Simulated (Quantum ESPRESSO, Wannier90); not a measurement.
**FeNi3 (Cu3Au type), plane waves to Wannier functions**

```xyz
4
Lattice="3.5104 0.0000 0.0000 0.0000 3.5104 0.0000 0.0000 0.0000 3.5104" Properties=species:S:1:pos:R:3 pbc="T T T"
Fe     0.0000     0.0000     0.0000
Ni     0.0000     1.7552     1.7552
Ni     1.7552     0.0000     1.7552
Ni     1.7552     1.7552     0.0000
```
Starting moments (μB, in the order of the record's atoms Fe Ni Ni Ni): 4.0 2.0 2.0 2.0.

Structure: Materials Project mp-1418, symmetrised, not relaxed again. COD (Crystallography Open Database) has an entry of this formula and space group (matched by these alone). Computed values, not measurements, from PBE: Quantum ESPRESSO (norm-conserving PseudoDojo potentials, cutoff 79 Ry, spinors with spin-orbit coupling, ferromagnetic start along z) on a Γ-centred 4×4×4 mesh, then Wannier90. Density: 12×12×12 mesh, cold smearing 0.01 Ry. Only the ferromagnetic state was computed; other magnetic orders were not tried.

A tight-binding model is made by disentanglement and projection with no localisation steps (num_iter = 0), so the 72 orbitals stay atom-like: hydrogen-like Fe: s;p;d; Ni: s;p;d, axes along x, y, z; frozen window up to 3.00 eV relative to the Fermi level. It follows pw.x to 20 meV rms for states up to 1.0 eV relative to the Fermi level. Matrix elements depend on this choice of orbitals and windows.

The 20 largest hoppings ⟨m,0|H|n,R⟩ between different sites (one of each Hermitian pair; signs follow the real orbitals' lobes; the list may end inside a set of equal values):

```tsv
m	n	R	distance of the centres (Å)	t (eV)	Im t (eV)
Ni2 pz↓	Fe1 py↓	0 0 0	2.48	2.224	0.000
Ni3 pz↓	Fe1 px↓	0 0 0	2.48	2.224	0.000
Ni2 pz↓	Fe1 py↓	0 0 1	2.48	-2.224	0.000
Ni3 pz↓	Fe1 px↓	0 0 1	2.48	-2.224	0.000
Ni2 pz↓	Fe1 py↓	0 1 0	2.48	-2.224	0.000
Ni2 pz↓	Fe1 py↓	0 1 1	2.48	2.224	0.000
Ni3 pz↓	Fe1 px↓	1 0 0	2.48	-2.224	0.000
Ni3 pz↓	Fe1 px↓	1 0 1	2.48	2.224	0.000
Ni2 py↓	Fe1 pz↓	0 0 0	2.48	2.224	0.000
Ni3 px↓	Fe1 pz↓	0 0 0	2.48	2.224	0.000
Ni2 py↓	Fe1 pz↓	0 0 1	2.48	-2.224	0.000
Ni3 px↓	Fe1 pz↓	0 0 1	2.48	-2.224	0.000
Ni2 py↓	Fe1 pz↓	0 1 0	2.48	-2.224	0.000
Ni2 py↓	Fe1 pz↓	0 1 1	2.48	2.224	0.000
Ni3 px↓	Fe1 pz↓	1 0 0	2.48	-2.224	0.000
Ni3 px↓	Fe1 pz↓	1 0 1	2.48	2.224	0.000
Ni4 px↓	Fe1 py↓	0 0 0	2.48	2.224	-0.003
Ni4 py↓	Fe1 px↓	0 0 0	2.48	2.224	0.003
Ni4 px↓	Fe1 py↓	0 1 0	2.48	-2.224	-0.003
Ni4 py↓	Fe1 px↓	0 1 0	2.48	-2.224	0.003
```
